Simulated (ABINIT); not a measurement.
An input for ABINIT 10.8.3 (KF (Carobbiite)):

```
acell 3*1.0 Angstrom
rprim 
  -0.000000000000 2.671850000000 2.671850000000
  2.671850000000 -0.000000000000 2.671850000000
  2.671850000000 2.671850000000 0.000000000000
ntypat 2
znucl 19 9
natom 2
typat 1 2
xred 
  0.000000000000 0.000000000000 0.000000000000
  0.500000000000 0.500000000000 0.500000000000
pp_dirpath "pseudos"
pseudos "K.upf, F.upf"
ecut 36
ngkpt 4 4 4
nshiftk 1
shiftk 0 0 0
kptopt 1
chksymbreak 0
irdden 1
istwfk *1
nband 102
prtvol 0
optdriver 6
gwr_task "HDIAGO"
paral_kgb 0
occopt 1
indata_prefix "in"
outdata_prefix "out"
tmpdata_prefix "tmp"
```

```sh
OMP_NUM_THREADS=1 mpirun -n 8 abinit run.abi > log
```

Q: Estimate wall time and host memory on 8 MPI ranks of Arm Neoverse V2, shared host.

It took 16 s; on shared hardware allow 8.2 s to 33 s. Peak host memory was 3.5 GiB.

[Paths, hosts, dates, memory and timing lines, banners, echoed tables and standing remarks are left out of the program output.]

[Logs are printed without paths, hosts, clocks, repeated set-up lines and the standing remarks that a program may print on its own settings, such as how far it seeks lower states.]

[Runs of the session that timed out or met a known fault of the program may be left out.]

[Hosts, paths, dates, database ids (printed as entryN), source tags and the programs' standing remarks are cut or masked in the printed files.]

[G0W0 gaps are taken among the corrected bands and points alone; a level outside them can change the order at an edge.]

[Where the unnamed code stands beside ABINIT at settings called matched, ABINIT's density can come from a denser mesh and the files from another edition; pairs whose starting gaps differed by over 0.03 eV were left out, so agreement reads better than it is.]
